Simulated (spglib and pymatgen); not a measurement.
An unreduced description of a crystal follows.

```yaml
crystal:
  lattice:
    - [-3.65360, -2.10941, 18.26561]
    - [0.00000, 4.21881, -9.13281]
    - [-3.65360, -2.10941, -9.13281]
  atoms:
    - { symbol: Cl, position: [0.01718, 0.12137, 0.26966] }
    - { symbol: Cl, position: [0.73148, 0.09261, 0.05536] }
    - { symbol: Cl, position: [0.51718, 0.12137, 0.26966] }
    - { symbol: Cl, position: [0.51718, 0.62137, 0.76966] }
    - { symbol: Cl, position: [0.26024, 0.15014, 0.05536] }
    - { symbol: Cl, position: [0.30289, 0.15014, 0.48395] }
    - { symbol: Cl, position: [0.30289, 0.62137, 0.01272] }
    - { symbol: Cl, position: [0.73148, 0.62137, 0.52660] }
    - { symbol: Cl, position: [0.77412, 0.09261, 0.48395] }
    - { symbol: Cs, position: [0.79775, 0.62137, 0.98909] }
    - { symbol: Cs, position: [0.01718, 0.62137, 0.76966] }
    - { symbol: Cs, position: [0.23662, 0.62137, 0.55022] }
    - { symbol: Mn, position: [0.63293, 0.62137, 0.15392] }
    - { symbol: Mn, position: [0.40144, 0.62137, 0.38540] }
    - { symbol: Mn, position: [0.51718, 0.62137, 0.26966] }
```

### Question
Find the space group, the conventional cell and the occupied Wyckoff positions.

### Answer
Trigonal, point group -3m, Pearson symbol hR15; the primitive cell holds 15 atoms. Sites, in one of the equivalent choices of origin:

Space group R-3m, hexagonal axes (No. 166); a = 7.3072 Å, b = 7.3072 Å, c = 27.3984 Å, α = 90.00°, β = 90.00°, γ = 120.00°

```
atom  site  symmetry       x       y       z
----  ----  --------  ------  ------  ------
Cs      6c        3m  0.0000  0.0000  0.2194
Cs      3a       -3m  0.0000  0.0000  0.0000
Mn      6c        3m  0.0000  0.0000  0.3843
Mn      3b       -3m  0.0000  0.0000  0.5000
Cl     18h        .m  0.1763  0.3525  0.1094
Cl      9e      .2/m  0.0000  0.5000  0.0000
```

Structure: Materials Project mp-23336, relaxed with DFT. Worked out with spglib and pymatgen to 0.01 Å.
